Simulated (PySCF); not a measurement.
Gas-phase reaction: GaH + NH₃ → GaNH₂ + 2 H

Energies from PySCF (xtb for GFN2), thermal terms from the rigid-rotor harmonic-oscillator model, ideal gas at 1 bar. † marks an energy on the PBE0/def2-TZVP geometry and frequencies; other levels use their own. MP2 and CCSD(T) freeze the core. Open shells (unrestricted): H (multiplicity 2); the rest are closed-shell singlets. GFN2 has no spin-polarisation term. B3LYP is the form with VWN-RPA correlation. Ga: all electrons, no relativistic terms. GaH, GaNH₂: computed as isolated molecules; such fragments, hydroxides, amides, oligomers or adducts are transient or little studied in the gas. MP2 isn't extrapolated to the basis-set limit; its ΔH°(298 K) is 308.2 kJ in def2-SVP and 324.8 kJ in def2-TZVPP. CCSD(T) isn't extrapolated to the basis-set limit; its ΔH°(298 K) is 340.6 kJ in def2-SVP and 357.2 kJ in def2-TZVPP. The harmonic model lacks anharmonicity and excited electronic states, which grow with temperature; levels with a mode under 35 cm⁻¹ are left out.

ΔH° and ΔS° at 298 K: B3LYP/def2-TZVP† 366 kJ, 89 J/K; CCSD(T)/def2-SVP† 341 kJ, 89 J/K; CCSD(T)/def2-TZVPP† 357 kJ, 89 J/K; GFN2-xTB 426 kJ, 88 J/K; MP2/def2-SVP† 308 kJ, 89 J/K.

With the heat capacities included, give log10 K (1 bar) at 800, 1200, 1600, 1800, 2500 K from B3LYP/def2-TZVP†, CCSD(T)/def2-SVP†, CCSD(T)/def2-TZVPP†, GFN2-xTB, MP2/def2-SVP†.


```json
[
 {"T (K)": "800", "B3LYP/def2-TZVP†": "-18.8", "CCSD(T)/def2-SVP†": "-17.1", "CCSD(T)/def2-TZVPP†": "-18.2", "GFN2-xTB": "-22.8", "MP2/def2-SVP†": "-15.0"},
 {"T (K)": "1200", "B3LYP/def2-TZVP†": "-10.5", "CCSD(T)/def2-SVP†": "-9.3", "CCSD(T)/def2-TZVPP†": "-10.1", "GFN2-xTB": "-13.2", "MP2/def2-SVP†": "-7.9"},
 {"T (K)": "1600", "B3LYP/def2-TZVP†": "-6.2", "CCSD(T)/def2-SVP†": "-5.4", "CCSD(T)/def2-TZVPP†": "-5.9", "GFN2-xTB": "-8.3", "MP2/def2-SVP†": "-4.3"},
 {"T (K)": "1800", "B3LYP/def2-TZVP†": "-4.8", "CCSD(T)/def2-SVP†": "-4.1", "CCSD(T)/def2-TZVPP†": "-4.5", "GFN2-xTB": "-6.7", "MP2/def2-SVP†": "-3.1"},
 {"T (K)": "2500", "B3LYP/def2-TZVP†": "-1.6", "CCSD(T)/def2-SVP†": "-1.0", "CCSD(T)/def2-TZVPP†": "-1.4", "GFN2-xTB": "-3.0", "MP2/def2-SVP†": "-0.4"}
]
```
